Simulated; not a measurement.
Dissociation curve of Br2, singlet.

Levels of theory: UHF/cc-pVTZ; UKS-PBE0 = unrestricted PBE0/cc-pVTZ; CASSCF(14,8)/cc-pVTZ; UMP2 = MP2 on UHF/cc-pVTZ, cores with 3d frozen; RCCSD(T) = CCSD(T) on RHF/cc-pVTZ, cores with 3d frozen run with an electronic-structure code.

Energies are in eV, each relative to the lowest point of its own curve near equilibrium.

```
R / Å    UHF  UKS-PBE0  CASSCF(14,8)   UMP2  RCCSD(T)
-----  -----  --------  ------------  -----  --------
1.72   6.862     6.550         7.243  6.837     7.023
1.83   3.637     3.462         3.972  3.639     3.790
1.93   1.851     1.761         2.134  1.869     1.987
2.01   0.962     0.917         1.197  0.985     1.078
2.11   0.321     0.310         0.486  0.343     0.402
2.21   0.043     0.045         0.128  0.056     0.081
2.28   0.000     0.000         0.021  0.000     0.000
2.36   0.058     0.047         0.000  0.039     0.009
2.40   0.120     0.101         0.019  0.090     0.044
2.50   0.319     0.295         0.126  0.524     0.192
2.69   0.545     0.797         0.447  1.316     0.597
2.88   0.644     1.342         0.789  1.704         —
3.02   0.680     1.663         1.006  1.863         —
3.47   0.704     2.111         1.414  2.073         —
3.80   0.688     2.201         1.518  2.104         —
4.08   0.678     2.230         1.550  2.112         —
4.52   0.673     2.247         1.564  2.122         —
4.97   0.674     2.256         1.564  2.129         —
5.54   0.676     2.261         1.562  2.135         —
6.10   0.677     2.263         1.560  2.137         —
6.80   0.678     2.264         1.558  2.139         —
7.94   0.679     2.265         1.557  2.140         —
9.13   0.679     2.265         1.557  2.141         —
```

At the longest distance, 9.13 Å, UKS-PBE0 lies highest above its minimum (2.265 eV) and UHF lowest (0.679 eV).

Dashes: no converged value, or the column stops at the first point that the program doubted or that broke a chosen test of continuity, which isn't proof of a fault.

The unrestricted determinant behind UHF, UMP2 is spin-contaminated at 2.50 to 9.13 Å (<S²> up to 1.0, against 0.00 for a pure singlet). The unrestricted solution behind UKS-PBE0 changes between 3.02 and 3.47 Å, which can leave a kink. The unrestricted determinant behind UKS-PBE0 is spin-contaminated at 2.88 to 9.13 Å (<S²> up to 1.0, against 0.00 for a pure singlet).
